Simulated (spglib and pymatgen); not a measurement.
A powder of Al2FeO4 is cubic.

Simulated powder pattern, Cu Kα, λ = 1.54184 Å (kinematic, ideal powder, no thermal factors, no anomalous dispersion; the 18 strongest lines at most, above 1 %, up to 2θ = 90°):

```
2θ (°)  I/Imax (%)
------  ----------
31.13           70
36.68          100
44.60          9.2
48.85          7.5
55.39           21
59.07           44
64.91           50
73.73          7.3
76.93           11
85.29          1.1
```

Assign Miller indices and find the cell.

With 1/d² = (h² + k² + l²)/a², the values of sin²θ stand in the ratios 8 : 11 : 16 : 19 : 24 : 27 : 32 : 40 : 43 : 51. Centring F, a = b = c = 8.1267 Å, α = β = γ = 90.00°. Lines: 31.13° (220), 36.68° (311), 44.60° (400), 48.85° (331), 55.39° (422), 59.07° (511)+(333), 64.91° (440), 73.73° (620), 76.93° (533), 85.29° (711)+(551). The structure behind the pattern has space group Fd-3m, origin choice 1 (No. 227); the lines alone need not fix it.

Structure: Materials Project mp-30084, relaxed with DFT. Worked out with spglib and pymatgen to 0.01 Å.
